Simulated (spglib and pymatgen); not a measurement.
Space group Fm-3m (No. 225); a = b = c = 10.9333 Å, α = β = γ = 90.00°

```
atom  site  symmetry       x       y       z
----  ----  --------  ------  ------  ------
K       8c      -43m  0.2500  0.2500  0.2500
Te      4a      m-3m  0.0000  0.0000  0.0000
Br     24e      4m.m  0.0000  0.0000  0.2497
```

Q: List all atoms of the conventional cell.

A: 36 atoms, in fractional coordinates:

```json
[
 {"atom": "K", "x": "0.2500", "y": "0.2500", "z": "0.2500"},
 {"atom": "K", "x": "0.2500", "y": "0.2500", "z": "0.7500"},
 {"atom": "K", "x": "0.2500", "y": "0.7500", "z": "0.2500"},
 {"atom": "K", "x": "0.2500", "y": "0.7500", "z": "0.7500"},
 {"atom": "K", "x": "0.7500", "y": "0.2500", "z": "0.2500"},
 {"atom": "K", "x": "0.7500", "y": "0.2500", "z": "0.7500"},
 {"atom": "K", "x": "0.7500", "y": "0.7500", "z": "0.2500"},
 {"atom": "K", "x": "0.7500", "y": "0.7500", "z": "0.7500"},
 {"atom": "Te", "x": "0.0000", "y": "0.0000", "z": "0.0000"},
 {"atom": "Te", "x": "0.0000", "y": "0.5000", "z": "0.5000"},
 {"atom": "Te", "x": "0.5000", "y": "0.0000", "z": "0.5000"},
 {"atom": "Te", "x": "0.5000", "y": "0.5000", "z": "0.0000"},
 {"atom": "Br", "x": "0.0000", "y": "0.0000", "z": "0.2497"},
 {"atom": "Br", "x": "0.0000", "y": "0.0000", "z": "0.7503"},
 {"atom": "Br", "x": "0.0000", "y": "0.2497", "z": "0.0000"},
 {"atom": "Br", "x": "0.0000", "y": "0.2503", "z": "0.5000"},
 {"atom": "Br", "x": "0.0000", "y": "0.5000", "z": "0.2503"},
 {"atom": "Br", "x": "0.0000", "y": "0.5000", "z": "0.7497"},
 {"atom": "Br", "x": "0.0000", "y": "0.7497", "z": "0.5000"},
 {"atom": "Br", "x": "0.0000", "y": "0.7503", "z": "0.0000"},
 {"atom": "Br", "x": "0.2497", "y": "0.0000", "z": "0.0000"},
 {"atom": "Br", "x": "0.2497", "y": "0.5000", "z": "0.5000"},
 {"atom": "Br", "x": "0.2503", "y": "0.0000", "z": "0.5000"},
 {"atom": "Br", "x": "0.2503", "y": "0.5000", "z": "0.0000"},
 {"atom": "Br", "x": "0.5000", "y": "0.0000", "z": "0.2503"},
 {"atom": "Br", "x": "0.5000", "y": "0.0000", "z": "0.7497"},
 {"atom": "Br", "x": "0.5000", "y": "0.2497", "z": "0.5000"},
 {"atom": "Br", "x": "0.5000", "y": "0.2503", "z": "0.0000"},
 {"atom": "Br", "x": "0.5000", "y": "0.5000", "z": "0.2497"},
 {"atom": "Br", "x": "0.5000", "y": "0.5000", "z": "0.7503"},
 {"atom": "Br", "x": "0.5000", "y": "0.7497", "z": "0.0000"},
 {"atom": "Br", "x": "0.5000", "y": "0.7503", "z": "0.5000"},
 {"atom": "Br", "x": "0.7497", "y": "0.0000", "z": "0.5000"},
 {"atom": "Br", "x": "0.7497", "y": "0.5000", "z": "0.0000"},
 {"atom": "Br", "x": "0.7503", "y": "0.0000", "z": "0.0000"},
 {"atom": "Br", "x": "0.7503", "y": "0.5000", "z": "0.5000"}
]
```

Coordinates from mp-23505 of the Materials Project (computed, not measured). (spglib and pymatgen; tolerance 0.01 Å.)
